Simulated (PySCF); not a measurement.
Gas-phase reaction: GaOH + C4H10 (n-butane) = Ga(CH3)3 + HCHO (formaldehyde)

Energies from PySCF, thermal terms from the rigid-rotor harmonic-oscillator model, ideal gas at 1 bar. S°(298 K) at PBE0/def2-TZVP differs from the NASA 1993 table for C4H10 (n-butane) (-9 J/mol/K); whether the harmonic model or the table's entry is off was not settled. † marks an energy on the PBE0/def2-TZVP geometry and frequencies; other levels use their own. 6-31G* has spherical d functions here. All species are closed-shell singlets. B3LYP is the form with VWN-RPA correlation. Ga: all electrons, no relativistic terms. Methyl groups turn as free rotors in Ga(CH3)3. GaOH: computed as isolated molecules; such fragments, hydroxides, amides, oligomers or adducts are transient or little studied in the gas. The harmonic model lacks anharmonicity and excited electronic states, which grow with temperature; levels with a mode under 35 cm⁻¹ are left out. Internal rotation in C4H10 (n-butane) is treated as a harmonic vibration of one conformer, which makes the entropy rough.

ΔH° and ΔS° at 298 K: B3LYP/6-31G* 157 kJ, 27 J/K; BLYP/def2-TZVP† 145 kJ, 27 J/K; HF/6-31G* 138 kJ, 28 J/K; HF/def2-TZVP† 145 kJ, 27 J/K.

Problem. With the heat capacities included, give log10 K (1 bar) at 600, 1000, 1200, 1600, 1800 K from B3LYP/6-31G*, BLYP/def2-TZVP†, HF/6-31G*, HF/def2-TZVP†.

Solution. 
```tsv
T (K)	B3LYP/6-31G*	BLYP/def2-TZVP†	HF/6-31G*	HF/def2-TZVP†
600	-12.2	-11.1	-10.5	-11.1
1000	-6.7	-6.0	-5.6	-6.0
1200	-5.3	-4.7	-4.4	-4.8
1600	-3.6	-3.2	-2.9	-3.2
1800	-3.0	-2.7	-2.4	-2.7
```
